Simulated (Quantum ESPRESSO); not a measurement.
**Quadrupole interaction in CaS (changed cell)**

```
CELL_PARAMETERS angstrom
      0.00000     2.88090     2.79533
      2.88090     0.00000     2.79533
      2.88090     2.88090     0.00000
ATOMIC_POSITIONS crystal
  Ca 0.00000 0.00000 0.00000
  S  0.50000 0.50000 0.50000
```
The cell was made here from a computed Materials Project entry: strained by -2 % along the cube axis and by +1 % across it, atoms relaxed (PBE without dispersion, pw.x of a modified build of Quantum ESPRESSO, symmetry kept). The parent is CaS in Fm-3m; whether this form has been observed was not checked. Stability against distortions was not tested.

Computed: field gradients by a PBE PAW density (pw.x of Quantum ESPRESSO, JTH datasets) with the all-electron reconstruction of Petrilli and co-workers, 20 Ha, k-mesh 7×7×7 through Γ.

```tsv
site	site symmetry	Vzz (a.u.)	η_Q	∣C_Q∣ (MHz)
Ca (atom 1)	4/mmm	-0.117	0.00	1.12 (⁴³Ca)
S (atom 2)	4/mmm	-0.091	0.00	1.45 (³³S)
```

Quadrupole moments taken as inputs (sizes, barn, from the tables of PySCF and pymatgen): ⁴³Ca 0.0408, ³³S 0.0678.

Convention: |Vzz| is the largest principal value, η_Q = (Vxx − Vyy)/Vzz, |C_Q| = |eQVzz/h|. Cores are frozen. Against all-electron runs on small test molecules, this scheme's |Vzz| missed by −3 % on S. Ca had no test against all-electron runs. The structure is static (0 K, no zero-point motion).
